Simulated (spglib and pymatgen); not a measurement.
**NbPd₂ structure problem**

```
CELL_PARAMETERS angstrom
     -1.41762     1.97229     4.22046
      1.41762    -1.97229     4.22046
      1.41762     1.97229    -4.22046
ATOMIC_POSITIONS crystal
  Nb 0.00000 0.00000 0.00000
  Pd 0.66658 0.66658 0.00000
  Pd 0.33342 0.33342 0.00000
```

Question: Compute the reciprocal basis b1, b2, b3 (a_i·b_j = 2π δ_ij).

Answer: rows in 1/Å:
```
0.0000  1.5929  0.7444
2.2161  0.0000  0.7444
2.2161  1.5929  0.0000
```

Zone volume 5.255 Å⁻³.

Question: How many irreducible k-points remain of a Γ-centred 19×19×19 mesh, with time reversal?

Answer: 1000 of 6859.

Question: Give a standard band path and its points in this reciprocal basis.

Answer: Several could match; the one computed here: the path of Hinuma et al. (seekpath, lattice type oI1): Γ–X, X–F_2, Σ_0–Γ, Γ–Y_0, U_0–X, Γ–R, R–W, W–S, S–Γ, Γ–T, T–W.

```json
[
 {"point": "Γ", "k1": "0.0000", "k2": "0.0000", "k3": "0.0000"},
 {"point": "X", "k1": "0.5000", "k2": "0.5000", "k3": "-0.5000"},
 {"point": "F_2", "k1": "0.2782", "k2": "0.7218", "k3": "-0.2782"},
 {"point": "Σ_0", "k1": "-0.2782", "k2": "0.2782", "k3": "0.2782"},
 {"point": "Y_0", "k1": "0.3046", "k2": "-0.3046", "k3": "0.3046"},
 {"point": "U_0", "k1": "0.6954", "k2": "0.3046", "k3": "-0.3046"},
 {"point": "R", "k1": "0.0000", "k2": "0.5000", "k3": "0.0000"},
 {"point": "W", "k1": "0.2500", "k2": "0.2500", "k3": "0.2500"},
 {"point": "S", "k1": "0.5000", "k2": "0.0000", "k3": "0.0000"},
 {"point": "T", "k1": "0.0000", "k2": "0.0000", "k3": "0.5000"}
]
```

Coordinates from mp-1018151 of the Materials Project (computed, not measured). Worked out with spglib and pymatgen to 0.01 Å.
